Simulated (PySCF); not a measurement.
Gas-phase reaction: H2S2 + 2 O ⇌ S2O + H2O

Energies from PySCF (xtb for GFN2), thermal terms from the rigid-rotor harmonic-oscillator model, ideal gas at 1 bar. † marks an energy on the PBE0/def2-TZVP geometry and frequencies; other levels use their own. Open shells (unrestricted): O (multiplicity 3); the rest are closed-shell singlets. GFN2 has no spin-polarisation term. Spin-orbit splitting is ignored; it lowers the true energy and changes the entropy of O.

PBE/def2-TZVP† gives ΔH°(298 K) = -867 kJ.

**Question.** What do PBE0/def2-TZVP, GFN2-xTB, M06-2X/def2-TZVP† give?

**Answer.** PBE0/def2-TZVP: -764 kJ; GFN2-xTB: -1476 kJ; M06-2X/def2-TZVP†: -765 kJ. For scale, ΔH°(298 K) is -867 kJ at this level, -769 kJ at ωB97M-V/def2-TZVP†, and runs from -1476 to -175 kJ over the 20 levels computed.
